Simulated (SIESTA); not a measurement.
Band structure of HfNi (P1, 4 atoms in the cell).

```xyz
4
Lattice="1.6009 -4.9169 0.0000 1.6009 4.9169 0.0000 0.0000 0.0000 4.0349" Properties=species:S:1:pos:R:3 pbc="T T T"
Hf     1.5999    -3.5393     3.0068
Hf     1.6138     3.5200     1.0054
Ni     1.5778    -0.8252     3.0502
Ni     1.6122     0.8444     1.0073
```

Computed with GGA PBEsol, numerical atomic orbitals DZP, PseudoDojo PBEsol standard norm-conserving potentials (rewritten from UPF to PSML) in SIESTA 5.4.2.

Settings: XC.functional = GGA; XC.authors = PBEsol; potentials = PseudoDojo PBEsol standard; PAO.BasisSize = DZP; PAO.EnergyShift = 0.01 Ry; MeshCutoff = 400 Ry; kgrid.MonkhorstPack = 6 6 5; OccupationFunction = FD; ElectronicTemperature = 1160.45 K; MaxSCFIterations = 150; SCF.Mixer.Method = Pulay; SCF.Mixer.Weight = 0.25; SCF.Mixer.History = 6; SCF.DM.Tolerance = 1.0E-04.

The starting cell comes from a database of computed structures (which also holds hypothetical and non-ambient phases and stackings), without a prior relaxation at this level. Its atoms were displaced at random from the sites of space group no. 63. Spin-orbit coupling is off. Spin polarisation is off. Values carry the incompleteness of an atom-centred basis.

Levels in eV from the Fermi level, bands 27 to 32:
```tsv
point	27	28	29	30	31	32
Γ	-1.72	-1.56	-0.47	0.48	0.78	1.34
X	-1.65	-1.42	-1.10	-0.96	0.12	0.52
S	-1.49	-1.35	-1.26	-0.87	0.14	0.42
R	-1.32	-1.31	-0.45	-0.44	0.09	0.16
A	-1.40	-1.38	-0.74	-0.72	0.43	0.44
Z	-1.71	-1.70	-0.64	-0.62	0.55	0.64
Y	-1.78	-1.77	-0.72	0.45	0.50	1.53
X1	-1.65	-1.42	-1.10	-0.96	0.12	0.52
A1	-1.40	-1.38	-0.74	-0.72	0.43	0.44
T	-1.80	-1.77	-1.21	-1.17	1.01	1.04
```

Bands cross the Fermi level along this path, so the cell is metallic at this level.

Higher empty bands are left out: an atom-centred basis made for the valence describes them poorly.
